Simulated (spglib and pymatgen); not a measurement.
```
Ca2SnGe2
1.0
    7.41229     0.00000     0.00000
    0.00000     7.41229     0.00000
    0.00000     0.00000     4.47430
Ca Sn Ge
4 2 4
Direct
  0.67723   0.17723   0.50000
  0.32277   0.82277   0.50000
  0.82277   0.67723   0.50000
  0.17723   0.32277   0.50000
  0.50000   0.50000   0.00000
  0.00000   0.00000   0.00000
  0.11829   0.61829   0.00000
  0.88171   0.38171   0.00000
  0.38171   0.11829   0.00000
  0.61829   0.88171   0.00000
```

Question: Give the reciprocal lattice vectors (with 2π) and the volume of the Brillouin zone.

Answer: rows in 1/Å:
```
0.8477  0.0000  0.0000
0.0000  0.8477  0.0000
0.0000  0.0000  1.4043
```

Zone volume 1.009 Å⁻³.

Question: How many irreducible k-points remain of a Γ-centred 6×6×10 mesh, with time reversal?

Answer: 60 of 360.

Coordinates from mp-1078274 of the Materials Project (computed, not measured). Worked out with spglib and pymatgen to 0.01 Å.
